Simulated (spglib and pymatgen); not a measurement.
Simulated powder pattern, Fe Kα, λ = 1.93735 Å (kinematic, ideal powder, no thermal factors, no anomalous dispersion; the 14 strongest lines at most, above 1 %, up to 2θ = 90°):

```csv
2θ (°),I/Imax (%)
22.34,26
28.36,6.9
43.13,19
43.75,100
45.59,15
53.50,39
58.68,7.7
60.19,14
64.56,5.5
71.06,8.8
72.87,15
79.07,13
83.00,17
88.60,5.0
```

Question: To which candidate does the pattern belong?
(A) SrSn3Pd, I4mm (No. 107), a = b = 4.8054 Å, c = 11.4226 Å, α = β = γ = 90.00°
(B) SrSi3Ni, I4mm (No. 107), a = b = 4.1723 Å, c = 9.7816 Å, α = β = γ = 90.00°
(C) Sr(SiPd)2, I4/mmm (No. 139), a = b = 4.3044 Å, c = 10.0003 Å, α = β = γ = 90.00°
(D) SrSiPd, P2₁3 (No. 198), a = b = c = 6.5312 Å, α = β = γ = 90.00°

Answer: C, Sr(SiPd)2, I4/mmm (No. 139), a = b = 4.3044 Å, c = 10.0003 Å, α = β = γ = 90.00°

Other candidates: SrSiPd, DFT-relaxed, Materials Project mp-8843; SrSi3Ni, DFT-relaxed, Materials Project mp-1069139; SrSn3Pd, DFT-relaxed, Materials Project mp-30834.

Coordinates from mp-568402 of the Materials Project (computed, not measured). Analysis: spglib and pymatgen, 0.01 Å.
